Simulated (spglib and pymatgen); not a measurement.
Space group I4/mmm (No. 139); a = 8.927 Å, b = 8.927 Å, c = 5.213 Å, α = 90.00°, β = 90.00°, γ = 90.00°

```tsv
atom	site	symmetry	x	y	z
Pr	2a	4/mmm	0.0000	0.0000	0.0000
Mn	8f	..2/m	0.2500	0.2500	0.2500
Al	8i	m2m.	0.0000	0.3408	0.0000
Al	8j	m2m.	0.0000	0.2283	0.5000
```

The cell is strained by +3 % along [110]; perpendicular directions and fractional coordinates are kept.

Q: Give the symmetry of the changed crystal and its independent sites.

A: Orthorhombic, point group mmm (order 8, from 16), Pearson symbol oF52. (No energy is implied.) Sites in one of the equivalent settings:

Space group Fmmm (No. 69); a = 5.213 Å, b = 12.625 Å, c = 13.003 Å, α = β = γ = 90.00°

```
atom  site  symmetry       x       y       z
----  ----  --------  ------  ------  ------
Pr      4a       mmm  0.0000  0.0000  0.0000
Mn      8d     .2/m.  0.2500  0.0000  0.2500
Mn      8e     ..2/m  0.2500  0.2500  0.0000
Al     16m       m..  0.0000  0.1704  0.1704
Al     16m       m..  0.5000  0.1141  0.1141
```

The structure is the DFT-relaxed one (GGA, GGA+U or r2SCAN) of Materials Project entry mp-1104994. Analysis: spglib and pymatgen, 0.01 Å.
